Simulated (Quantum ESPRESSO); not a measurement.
A user runs Quantum ESPRESSO on Ta (Im-3m, 1 atom in the cell) and asks whether the run is sound. The aim is a self-consistent single point with DFT, PBEsol, plane waves, PseudoDojo standard norm-conserving (PBESOL) pseudopotentials.

Cell that was meant: a = 2.9335 Å, b = 2.9335 Å, c = 2.9335 Å, α = 109.47°, β = 109.47°, γ = 109.47°.

Part of the input:

```fortran
  ecutwfc = 60
  occupations = 'smearing'
  smearing = 'marzari-vanderbilt'
  degauss = 0.1
/
&electrons
  conv_thr = 1.0d-10
```

Output (repeated stretches shortened):

```
     Message from routine setup:
     using ibrav=0 with symmetry is DISCOURAGED, use correct ibrav instead
     G-vector sticks info
   [... lines left out ...]
                       cart. coord. in units 2pi/alat
        k(    1) = (   0.0000000   0.0000000   0.0000000), wk =   0.0015026
        k(    2) = (   0.0787296   0.0787296   0.0000000), wk =   0.0180316
        k(    3) = (   0.1574592   0.1574592   0.0000000), wk =   0.0180316
   [... 53 lines left out ...]

     Dense  grid:     8247 G-vectors     FFT dimensions: (  27,  27,  27)

     Initial potential from superposition of free atoms

     starting charge      12.9992, renormalised to      13.0000
     Self-consistent Calculation

     iteration #  1     ecut=    60.00 Ry     beta= 0.70

     Threshold (ethr) on eigenvalues was too large:
     Diagonalizing with lowered threshold

     total energy              =    -130.14769673 Ry
     estimated scf accuracy    <       0.02806513 Ry

     iteration #  2     ecut=    60.00 Ry     beta= 0.70

     total energy              =    -130.15317789 Ry
     estimated scf accuracy    <       0.00091945 Ry

     iteration #  3     ecut=    60.00 Ry     beta= 0.70

     total energy              =    -130.15330395 Ry
     estimated scf accuracy    <       0.00004200 Ry

   [... 2 blocks of this kind left out ...]

     iteration #  6     ecut=    60.00 Ry     beta= 0.70

     total energy              =    -130.15330600 Ry
     estimated scf accuracy    <          2.5E-10 Ry

     iteration #  7     ecut=    60.00 Ry     beta= 0.70
     End of self-consistent calculation

     the Fermi energy is    16.9729 ev

!    total energy              =    -130.15330600 Ry
     estimated scf accuracy    <          3.1E-12 Ry
     smearing contrib. (-TS)   =      -0.00079358 Ry
     internal energy E=F+TS    =    -130.15251242 Ry

     convergence has been achieved in   7 iterations

     Forces acting on atoms (cartesian axes, Ry/au):

     atom    1 type  1   force =     0.00000000    0.00000000    0.00000000

     Total force =     0.000000     Total SCF correction =     0.000000

          total   stress  (Ry/bohr**3)                   (kbar)     P=     -160.15
  -0.00108865  -0.00000000  -0.00000000         -160.15       -0.00       -0.00
  -0.00000000  -0.00108865  -0.00000000           -0.00     -160.15       -0.00
  -0.00000000  -0.00000000  -0.00108865           -0.00       -0.00     -160.15

   JOB DONE.
```

**Question.** Can these results be used? Check the input.

**Answer.** The run is not sound. The fault is a smearing width that is far too large. A width of many tenths of an electronvolt moves electrons far across the Fermi level or the gap, and the free energy and its derivatives carry a large smearing term. To fix it, use a width small against the gap or band features. The run converged in 7 iterations without an error; against the sound input the free energy rises by 36.4 meV/atom and the pressure goes from -16.91 to -16.01 GPa.

The sound input it was made from differs as follows (other fixes are possible):
```diff
-  degauss = 0.1
+  degauss = 0.0073499
```

With that input, the run converged in 7 iterations: free energy E − TS -1770.8624 eV; Fermi level (on the code's own zero) 16.71 eV; pressure -16.91 GPa (DFT, PBEsol, plane waves, PseudoDojo standard norm-conserving (PBESOL) pseudopotentials).

On the sound input: the starting cell comes from a database of computed structures (which also holds hypothetical and non-ambient phases and stackings), without a prior relaxation at this level. Its lattice was rescaled by a random factor within 2.5 % of one. Spin polarisation is off. With a pressure of about -17 GPa the cell is away from its equilibrium volume at this level.
